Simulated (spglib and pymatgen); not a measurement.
## La4Cu3Sb8 in I-42m

Space group I-42m (No. 121); a = b = 6.2838 Å, c = 20.1135 Å, α = β = γ = 90.00°

```tsv
atom	site	symmetry	x	y	z
La	8i	..m	0.2502	0.2502	0.1207
Cu	2b	-42m	0.0000	0.0000	0.5000
Cu	4c	222.	0.0000	0.5000	0.0000
Sb	8i	..m	0.2526	0.2526	0.4320
Sb	4e	2.mm	0.0000	0.0000	0.2501
Sb	4d	-4..	0.0000	0.5000	0.2500
```

All Cu atoms are moved by 0.15 Å along [010], the rest is kept.

**Question.** Give the symmetry of the changed crystal and its independent sites.

**Answer.** Monoclinic, point group 2 (order 2, from 8), Pearson symbol mS30. (No energy is implied.) Sites in one of the equivalent settings:

Space group C2 (No. 5); a = 21.072 Å, b = c = 6.284 Å, α = γ = 90.00°, β = 107.35°

| atom | site | symmetry | x | y | z |
|---|---|---|---|---|---|
| La | 4c | 1 | 0.1207 | 0.2502 | 0.8704 |
| La | 4c | 1 | 0.1207 | 0.7498 | 0.3709 |
| Cu | 2b | 2 | 0.5000 | 0.0239 | 0.5000 |
| Cu | 2b | 2 | 0.5000 | 0.5239 | 0.5000 |
| Cu | 2a | 2 | 0.0000 | 0.5239 | 0.0000 |
| Sb | 4c | 1 | 0.4320 | 0.2526 | 0.1795 |
| Sb | 4c | 1 | 0.0680 | 0.2474 | 0.3154 |
| Sb | 4c | 1 | 0.2501 | 0.0000 | 0.2501 |
| Sb | 4c | 1 | 0.2500 | 0.5000 | 0.2500 |

The structure is the DFT-relaxed one (GGA, GGA+U or r2SCAN) of Materials Project entry mp-1223074. Worked out with spglib and pymatgen to 0.01 Å.
